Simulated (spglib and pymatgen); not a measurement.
**MgZn2 in P6₃/mmc**

Space group P6₃/mmc (No. 194); a = b = 5.1568 Å, c = 8.3729 Å, α = β = 90.00°, γ = 120.00°

```
atom  site  symmetry       x       y       z
----  ----  --------  ------  ------  ------
Mg      4f       3m.  0.3333  0.6667  0.0622
Zn      2a      -3m.  0.0000  0.0000  0.0000
Zn      6h       mm2  0.3396  0.1698  0.2500
```

All Zn atoms are moved by 0.15 Å along [100], the rest is kept.

Q: Give the symmetry of the changed crystal and its independent sites.

A: Orthorhombic, point group mm2 (order 4, from 24), Pearson symbol oS24. (No energy is implied.) Sites in one of the equivalent settings:

Space group Ama2 (No. 40); a = 8.3729 Å, b = 8.9319 Å, c = 5.1568 Å, α = 90.00°, β = 90.00°, γ = 90.00°

```csv
atom,site,symmetry,x,y,z
Mg,8c,1,0.0622,0.1667,0.5000
Zn,4a,..2,0.0000,0.0000,0.0291
Zn,4b,m..,0.2500,0.1698,0.0291
Zn,4b,m..,0.2500,0.4151,0.2744
Zn,4b,m..,0.7500,0.0849,0.2838
```

Coordinates from mp-1124 of the Materials Project (computed, not measured). By spglib and pymatgen, symprec 0.01 Å.
